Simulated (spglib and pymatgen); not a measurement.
Cs₃Bi₂Cl₉ structure problem

An unreduced description of a crystal follows.

```yaml
crystal:
  lattice:
    - [7.68892, 0.00000, 0.00000]
    - [-7.68892, 0.00000, -9.49969]
    - [-11.53338, 6.65880, 0.00000]
  atoms:
    - { symbol: Bi, position: [0.55914, 0.08935, 0.82629] }
    - { symbol: Bi, position: [0.93228, 0.46249, 0.15962] }
    - { symbol: Cl, position: [0.78096, 0.27592, 0.01058] }
    - { symbol: Cl, position: [0.60002, 0.61085, 0.83380] }
    - { symbol: Cl, position: [0.93016, 0.94099, 0.67150] }
    - { symbol: Cl, position: [0.06441, 0.61085, 0.31442] }
    - { symbol: Cl, position: [0.22809, 0.27592, 0.97533] }
    - { symbol: Cl, position: [0.39455, 0.94099, 0.65526] }
    - { symbol: Cl, position: [0.57750, 0.61085, 0.33066] }
    - { symbol: Cl, position: [0.90764, 0.94099, 0.15212] }
    - { symbol: Cl, position: [0.22809, 0.27592, 0.49296] }
    - { symbol: Cs, position: [0.40521, 0.93542, 0.15962] }
    - { symbol: Cs, position: [0.08621, 0.61642, 0.82629] }
    - { symbol: Cs, position: [0.74571, 0.27592, 0.49296] }
```

Task: Reduce this cell to its standard setting and name the space group.

Result: Trigonal, point group 32, Pearson symbol hP14; the primitive cell holds 14 atoms. Sites, in one of the equivalent choices of origin:

Space group P321 (No. 150); a = b = 7.6889 Å, c = 9.4997 Å, α = β = 90.00°, γ = 120.00°

```csv
atom,site,symmetry,x,y,z
Cs,1a,32.,0.0000,0.0000,0.0000
Cs,2d,3..,0.3333,0.6667,0.3405
Bi,2d,3..,0.6667,0.3333,0.1866
Cl,3e,.2.,0.0000,0.4824,0.0000
Cl,6g,1,0.3408,0.1785,0.3349
```

Structure: Materials Project mp-1104268, relaxed with DFT. By spglib and pymatgen, symprec 0.01 Å.
